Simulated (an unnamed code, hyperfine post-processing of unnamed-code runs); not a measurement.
# Rb2NiO2: working out a paramagnetic 87Rb shift

A spin-polarised calculation (DFT, r2SCAN, plane-wave PAW, default files (PAW set soft_2), collinear spin, scalar-relativistic; the unnamed code) with all Ni moments parallel (S = 1 each) puts a spin density ρ↑ − ρ↓ of -0.1563 e/Å³, counted along the moments, at one Rb nucleus (5 Ni through links of 96° (4) and 180° (1)). Take g = 2, spin-only moments and Θ = 0 K (a pure Curie law); γ/2π of 87Rb is 13.9814 MHz/T.

**Task.** Find the contact field, the hyperfine constant and the contact shift at 320 K and 290 K, supposing that the crystal is a paramagnet with these local moments at both.

1. A spin density ρ_s carries a moment density μB ρ_s, and the contact field is B_c = (2μ₀/3) μB ρ_s. For 1 e/Å³ that is 7.769 T, so B_c = -1.214 T.

2. With H = A S·I summed over the ions, A = γB_c/(2πS) = 13.9814 × −1.214 / 1 = -17.0 MHz.

3. In a field B0 the paramagnet reaches only a fraction of saturation, M/M_sat = g μB (S + 1) B0 / [3 k_B (T − Θ)]. At 320 K this is 2.7988e-03 per tesla, or 3.27 % at 11.7 T.

4. The shift is that fraction of B_c over B0, so B0 drops out: δ = -1.214 × 2.7988e-03 × 10⁶ = -3400 ppm at 320 K.

5. At 290 K it scales by (320 − Θ)/(290 − Θ) = 1.103, to -3750 ppm.

6. The sign says that the spin at the nucleus is opposite to the Ni moments, as where spin polarisation outweighs delocalisation. Over this level and the 2 others of the session's ladder with the same moment and an open gap (any hybrids aside), the field runs from -1.21 to -0.0663 T. Spin flips in this cell gave a rough Θ of -36 K, not relied on, which would scale the first shift by 0.90. The flip reverses only 2 of the 4 nearest couplings; if all are alike and farther ones are small, Θ would be near -73 K, and at 320 K every shift would be 0.81 times the value at Θ = 0. Orbital and pseudocontact parts are not included.

Measured cost of this study's runs, whether or not they are used above (unnamed code, Rb2NiO2, 10 atoms), all on 4 threads of Arm Neoverse V1, shared host:

| run | level | k-mesh | cutoff | runs | wall time |
| --- | --- | --- | --- | --- | --- |
| relaxation of atoms and fields at the nuclei | r2SCAN, spin-polarised | 3×5×5 | 500 eV | 1 | 2 min |
| SCF and fields at the nuclei | r2SCAN, spin-polarised | 3×6×6 | 500 eV | 2 | 39 to 54 s each |
| SCF and fields at the nuclei | PBEsol+U, spin-polarised | 3×6×6 | 420 eV | 1 | 34 s |
| SCF and fields at the nuclei | LDA+U, spin-polarised | 3×6×6 | 420 eV | 1 | 35 s |
| SCF and fields at the nuclei | HSE06, spin-polarised | 2×4×4 | 420 eV | 1 | 3.2 min |
| SCF and fields at the nuclei | r2SCANh, spin-polarised | 2×4×4 | 500 eV | 1 | 4 min |
| SCF and fields at the nuclei (altered settings) | r2SCAN, spin-polarised | 3×6×6 | 500 eV | 1 | 45 s |
| SCF and fields at the nuclei (altered settings) | r2SCAN, spin-polarised | 4×8×8 | 500 eV | 1 | 96 s |

[Hosts, paths, dates, database ids (printed as entryN), source tags and the programs' standing remarks are cut or masked in the printed files.]
